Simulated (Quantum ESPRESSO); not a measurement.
```yaml
crystal:
  lattice:
    - [2.96309, 0.00000, 0.00000]
    - [0.00000, 2.96309, 0.00000]
    - [0.00000, 0.00000, 2.96309]
  atoms:
    - { symbol: Ti, position: [0.00000, 0.00000, 0.00000] }
    - { symbol: Co, position: [0.50000, 0.50000, 0.50000] }
```

Computed with LDA (PZ), GBRV 1.5 ultrasoft (LDA) pseudopotentials (plane waves; Quantum ESPRESSO).

The set-up and first iterations of a Quantum ESPRESSO log for TiCo (Pm-3m, 2 atoms in the cell):

```
     G-vector sticks info
     --------------------
     sticks:   dense  smooth     PW     G-vecs:    dense   smooth      PW
     Sum         997     497    161                23703     8385    1503

     bravais-lattice index     =            1
     lattice parameter (alat)  =       5.5994  a.u.
     unit-cell volume          =     175.5622 (a.u.)^3
     number of atoms/cell      =            2
     number of atomic types    =            2
     number of electrons       =        29.00
     number of Kohn-Sham states=           19
     kinetic-energy cutoff     =      50.0000  Ry
     charge density cutoff     =     400.0000  Ry
     scf convergence threshold =      1.0E-10
     mixing beta               =       0.4000
     number of iterations used =            8  plain     mixing
     Exchange-correlation= SLA  PZ   NOGX NOGC
                           (   1   1   0   0   0   0   0)

     crystal axes: (cart. coord. in units of alat)
   [... lines left out ...]
     Pseudo is Ultrasoft + core correction, Zval = 17.0
     Using radial grid of  863 points,  6 beta functions with:
     Q(r) pseudized with  8 coefficients,  rinner =    1.200   1.200   1.200
                                                       1.200   1.200

     atomic species   valence    mass     pseudopotential
     Ti               12.00    47.86700     Ti( 1.00)
     Co               17.00    58.93320     Co( 1.00)

     48 Sym. Ops., with inversion, found

   Cartesian axes

     site n.     atom                  positions (alat units)
         1        Ti     tau(   1) = (   0.0000000   0.0000000   0.0000000  )
         2        Co     tau(   2) = (   0.5000000   0.5000000   0.5000000  )

     number of k points=    35  Fermi-Dirac smearing, width (Ry)=  0.0100
                       cart. coord. in units 2pi/alat
        k(    1) = (   0.0000000   0.0000000   0.0000000), wk =   0.0027435
        k(    2) = (   0.0000000   0.0000000   0.1111111), wk =   0.0164609
        k(    3) = (   0.0000000   0.0000000   0.2222222), wk =   0.0164609
   [... 32 lines left out ...]

     Dense  grid:    23703 G-vectors     FFT dimensions: (  36,  36,  36)

     Smooth grid:     8385 G-vectors     FFT dimensions: (  25,  25,  25)

     Initial potential from superposition of free atoms

     starting charge      27.0000, renormalised to      29.0000

     negative rho (up, down):  7.237E-04 0.000E+00
     Self-consistent Calculation

     iteration #  1     ecut=    50.00 Ry     beta= 0.40

     negative rho (up, down):  3.004E-05 0.000E+00

     total energy              =    -397.56136932 Ry
     estimated scf accuracy    <      42.14647960 Ry

     iteration #  2     ecut=    50.00 Ry     beta= 0.40

     negative rho (up, down):  2.160E-04 0.000E+00

     total energy              =    -418.85237451 Ry
     estimated scf accuracy    <      41.87815523 Ry

     iteration #  3     ecut=    50.00 Ry     beta= 0.40

     negative rho (up, down):  3.350E-04 0.000E+00

     total energy              =    -418.25326790 Ry
     estimated scf accuracy    <      12.53084269 Ry
```

Will this run converge, and how will it end?

The run converged in 35 iterations. Its thresholds were met; that alone does not show that basis and mesh suffice. It ends on: free energy E − TS -5682.3874 eV; Fermi level (on the code's own zero) 16.61 eV; pressure -11.58 GPa. The log goes on:

```
   [... 30 blocks of this kind left out ...]

     iteration # 34     ecut=    50.00 Ry     beta= 0.40

     negative rho (up, down):  5.304E-04 0.000E+00

     total energy              =    -417.64777279 Ry
     estimated scf accuracy    <          6.4E-10 Ry

     iteration # 35     ecut=    50.00 Ry     beta= 0.40

     negative rho (up, down):  5.304E-04 0.000E+00
     End of self-consistent calculation

     the Fermi energy is    16.6055 ev

!    total energy              =    -417.64777279 Ry
     estimated scf accuracy    <          5.4E-11 Ry
     smearing contrib. (-TS)   =      -0.01168906 Ry
     internal energy E=F+TS    =    -417.63608373 Ry

     convergence has been achieved in  35 iterations

     negative rho (up, down):  5.304E-04 0.000E+00

     Forces acting on atoms (cartesian axes, Ry/au):

     atom    1 type  1   force =     0.00000000    0.00000000    0.00000000
     atom    2 type  2   force =     0.00000000    0.00000000    0.00000000

     Total force =     0.000000     Total SCF correction =     0.000000

     negative rho (up, down):  5.304E-04 0.000E+00
          total   stress  (Ry/bohr**3)                   (kbar)     P=     -115.85
  -0.00078752   0.00000000   0.00000000         -115.85        0.00        0.00
   0.00000000  -0.00078752   0.00000000            0.00     -115.85        0.00
   0.00000000   0.00000000  -0.00078752            0.00        0.00     -115.85

   JOB DONE.
```

For comparison: a first run (DFT, PBE, plane waves, SSSP 1.1.2 efficiency (PBE) pseudopotentials) was changed to give this one (pseudopotentials: {Ti: ti_pbe_v1.4.uspp.F.UPF, Co: Co_pbe_v1.2.uspp.F.UPF} → {Ti: ti_lda_v1.4.uspp.F.UPF, Co: co_lda_v1.2.uspp.F.UPF}), and from it to this one the pressure goes from 1.58 to -11.58 GPa.

The starting cell has typed, rounded lattice constants, without a prior relaxation at this level. Its lattice was rescaled by a random factor within 2.5 % of one. Spin polarisation is off. With a pressure of about -12 GPa the cell is away from its equilibrium volume at this level.

The run was DFT, LDA (PZ), plane waves, GBRV 1.5 ultrasoft (LDA) pseudopotentials. Main settings of its input:

| setting | value |
|---|---|
| ecutwfc | 50 Ry |
| ecutrho | 400 Ry |
| occupations | smearing |
| smearing | fermi-dirac |
| degauss | 0.0099958 Ry |
| potentials | {Ti: ti_lda_v1.4.uspp.F.UPF, Co: co_lda_v1.2.uspp.F.UPF} |
| K_POINTS | automatic 9 9 9 0 0 0 |
| conv_thr | 1e-10 Ry |
| mixing_beta | 0.4 |
